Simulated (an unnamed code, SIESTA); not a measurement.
A SIESTA input for a self-consistent single point of ZrCu₅ (P1, 6 atoms in the cell) (DFT, GGA PBEsol, numerical atomic orbitals DZP, PseudoDojo PBEsol standard norm-conserving potentials (rewritten from UPF to PSML)):

```
# files in the folder: Zr.psml Cu.psml (PseudoDojo PBEsol standard)
SystemName  ZrCu5
SystemLabel zrcu5

NumberOfAtoms                6
NumberOfSpecies              2
%block ChemicalSpeciesLabel
  1 40 Zr
  2 29 Cu
%endblock ChemicalSpeciesLabel
LatticeConstant              1.0 Ang
%block LatticeVectors
     0.000000000    3.411545000    3.411545000
     3.411545000    0.000000000    3.411545000
     3.411545000    3.411545000    0.000000000
%endblock LatticeVectors
AtomicCoordinatesFormat      Ang
%block AtomicCoordinatesAndAtomicSpecies
    -0.051101533    0.028568278    0.054881524  1
     5.113830901    5.089315539    5.087575651  2
     4.350593231    2.446589497    4.251910880  2
     2.573362509    2.648860000    2.607082220  2
     2.639027927    4.222090565    4.234024149  2
     4.137781053    4.328073622    2.528019664  2
%endblock AtomicCoordinatesAndAtomicSpecies

XC.functional                GGA
XC.authors                   PBEsol
PAO.BasisSize                DZP
PAO.EnergyShift              0.01 Ry
MeshCutoff                   300 Ry
%block kgrid.MonkhorstPack
    4   0   0  0.0
    0   4   0  0.0
    0   0   4  0.0
%endblock kgrid.MonkhorstPack
OccupationFunction           MP
OccupationMPOrder            0
ElectronicTemperature        50.0 meV

MaxSCFIterations             150
SCF.Mixer.Method             Pulay
SCF.Mixer.Weight             0.1
SCF.Mixer.History            8
SCF.DM.Tolerance             1.0E-04
Diag.ParallelOverK           true
WriteForces                  true
```

Task: Give the unnamed-code input for the same structure, mesh, smearing and functional.

Result: One input that does it (others would too):

Input for the unnamed code:
```yaml
crystal:
  lattice:
    - [0.00000000, 3.41154500, 3.41154500]
    - [3.41154500, 0.00000000, 3.41154500]
    - [3.41154500, 3.41154500, 0.00000000]
  atoms:
    - { symbol: Zr, position: [0.01972000, -0.00363300, -0.01134600] }
    - { symbol: Cu, position: [0.74204800, 0.74923400, 0.74974400] }
    - { symbol: Cu, position: [0.34411200, 0.90221800, 0.37303800] }
    - { symbol: Cu, position: [0.39316200, 0.37103200, 0.38327800] }
    - { symbol: Cu, position: [0.85255900, 0.38852800, 0.38503000] }
    - { symbol: Cu, position: [0.39839900, 0.34262000, 0.87025600] }
basis:
  ecutwfc: 30.9 Ry
kpoints:
  mp_grid:
    grid: [4, 4, 4]
hamiltonian:
  xc: pbesol
  pseudopotentials:
    paw: { folder: ./paw }
    kind: paw
scf:
  occupations:
    method: gaussian
    width: 0.0037 Ry
output:
  forces: true
  eigenvalues: true
  stress: true
```

Basis, cutoffs, solver keys and any potentials are the target program's own. This input uses DFT, PBEsol, plane waves, PAW files made with PBE. The width in Ry is rounded to four decimals.

The starting cell comes from a database of computed structures (which also holds hypothetical and non-ambient phases and stackings), without a prior relaxation at this level. Its atoms were displaced at random from the sites of space group no. 216.
